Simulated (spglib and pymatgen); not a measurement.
```
CELL_PARAMETERS angstrom
      0.00000     4.33262     4.33262
      4.33262     0.00000     4.33262
      4.33262     4.33262     0.00000
ATOMIC_POSITIONS crystal
  Rb 0.25000 0.25000 0.25000
  Rb 0.75000 0.75000 0.75000
  Ag 0.50000 0.50000 0.50000
  Pd 0.00000 0.00000 0.00000
  F  0.23908 0.23908 0.76092
  F  0.76092 0.76092 0.23908
  F  0.76092 0.23908 0.23908
  F  0.23908 0.76092 0.76092
  F  0.23908 0.76092 0.23908
  F  0.76092 0.23908 0.76092
```

Problem. Compute the reciprocal basis b1, b2, b3 (a_i·b_j = 2π δ_ij).

Solution. rows in 1/Å:
```
-0.7251   0.7251   0.7251
 0.7251  -0.7251   0.7251
 0.7251   0.7251  -0.7251
```

Zone volume 1.525 Å⁻³.

Problem. Reduce the Γ-centred 5×5×5 Monkhorst–Pack mesh by symmetry and time reversal: how many points are left?

Solution. 10 of 125.

Structure: Materials Project mp-1110603, relaxed with DFT. By spglib and pymatgen, symprec 0.01 Å.
